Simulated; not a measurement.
Candidate structures and what became of them. [Al(Me)2(NH3)]+. Multiplicity 1 throughout.

Atoms are numbered as in this geometry, which each start damages in one way:

```xyz
13

Al     0.0071     0.4275     0.1193
C      1.4872     1.0650    -1.0017
H      2.4023     0.4772    -0.8536
H      1.7416     2.1089    -0.7874
H      1.2460     1.0154    -2.0726
C     -1.4516     0.5672     1.4268
H     -2.1406    -0.2871     1.3745
H     -2.0502     1.4716     1.2794
H     -1.0755     0.6158     2.4574
N     -0.0311    -1.5830    -0.4067
H     -0.6699    -1.7544    -1.1870
H     -0.3472    -2.1872     0.3567
H      0.8818    -1.9370    -0.7050
```
Charge +1, spin multiplicity 1.

A. positions of Al1 and C6 exchanged
B. all coordinates scaled by 1.25
C. bond C2-H5 stretched by 0.5 A
D. all coordinates scaled by 0.88
E. positions of C6 and N10 exchanged

Say which proposals end with the intended bond graph after optimisation with PBE0/def2-TZVP, restricted.

B, C, D, E. The others end as: A → lost Al–C, Al–N, C–H, C–H; formed Al–H, Al–H, C–C, C–N (bonds: 1 Al–C, 2 Al–H, 1 C–C, 4 C–H, 1 C–N, 3 H–N).

|  | first stationary point | ΔE (kcal/mol) |
|---|---|---|
| A | minimum | 53.8 |
| B | minimum | 0.0 |
| C | minimum | 0.0 |
| D | minimum | 0.0 |
| E | minimum | 0.0 |

ΔE is the electronic energy of the final structure above the lowest one found. Bonds are judged by distance (1.2 times the sum of covalent radii, 1.32 for bridging hydrogen, 1.5 where pieces are held stiffly; atoms across a flat four-ring of two O, N, S or halogen bridges, and doubly bridged s-block atoms, are not joined). These are local relaxations, not a global search.
